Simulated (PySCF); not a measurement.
CH7FN2Si2, SMILES N[Si@H]1NC[Si@H]1F. Geometry optimised at PBE-D3(BJ)/def2-SVP. The structure was generated by enumeration; whether it is a known compound was not checked. One conformer was computed; it need not be the lowest.

### Question
Give the equilibrium geometry at PBE-D3(BJ)/def2-SVP (PySCF confirms it by a frequency run) as bond lengths and angles. (The exact figures need the calculation; the answer reports its results.)

### Answer
One answer among several that fit: 
Atoms: N1 Si2 N3 C4 Si5 F6 H7 H8 H9 H10 H11 H12 H13. Bond lengths (Å): N1–Si2 1.735, N1–H7 1.022, N1–H8 1.022, Si2–N3 1.757, Si2–Si5 2.361, Si2–H9 1.511, N3–C4 1.473, N3–H10 1.025, C4–Si5 1.924, C4–H11 1.116, C4–H12 1.116, Si5–F6 1.653, Si5–H13 1.508. Bond angles (°): Si2–N1–H7 120.3, Si2–N1–H8 121.4, H7–N1–H8 111.8, N1–Si2–N3 114.3, N1–Si2–Si5 126.8, N1–Si2–H9 102.4, N3–Si2–Si5 74.5, N3–Si2–H9 117.6, Si5–Si2–H9 119.8, Si2–N3–C4 112.6, Si2–N3–H10 129.1, C4–N3–H10 118.3, N3–C4–Si5 95.8, N3–C4–H11 113.8, N3–C4–H12 113.8, Si5–C4–H11 113.0, Si5–C4–H12 112.9, H11–C4–H12 107.4, Si2–Si5–C4 77.1, Si2–Si5–F6 118.9, Si2–Si5–H13 124.8, C4–Si5–F6 113.0, C4–Si5–H13 114.9, F6–Si5–H13 105.5.
